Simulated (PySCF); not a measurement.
Gas-phase reaction: SiH₂ + Cl ⇌ SiH₂Cl

Computed with PySCF (xtb for GFN2) and rigid-rotor harmonic-oscillator thermochemistry at 1 bar. † marks an energy on the PBE0/def2-TZVP geometry and frequencies; other levels use their own. MP2 and CCSD(T) freeze the core. 6-31G* has spherical d functions here. Open shells (unrestricted): Cl (multiplicity 2), SiH₂Cl (multiplicity 2); the rest are closed-shell singlets. GFN2 has no spin-polarisation term. Spin-orbit splitting is ignored; it lowers the true energy and changes the entropy of Cl. SiH₂Cl: computed as isolated molecules; such fragments, hydroxides, amides, oligomers or adducts are transient or little studied in the gas. MP2 isn't extrapolated to the basis-set limit. CCSD(T) isn't extrapolated to the basis-set limit.

```csv
level,"ΔH°(298 K), kJ"
CCSD(T)/def2-SVP†,-321
GFN2-xTB,-335
HF/6-31G*,…
MP2/def2-TZVPP†,-384
PBE/def2-SVP,…
PBE0/def2-QZVP†,-383
PBE0/def2-SVP†,-372
r2SCAN/def2-TZVP†,-401
LDA/def2-TZVP†,…
ωB97M-V/def2-TZVP†,-360
ωB97X-V/def2-TZVP†,…
```

Question: Some entries are withheld; supply them.

Answer: 
- HF/6-31G*, ΔH°(298 K), kJ: -293
- PBE/def2-SVP, ΔH°(298 K), kJ: -376
- LDA/def2-TZVP†, ΔH°(298 K), kJ: -430
- ωB97X-V/def2-TZVP†, ΔH°(298 K), kJ: -371
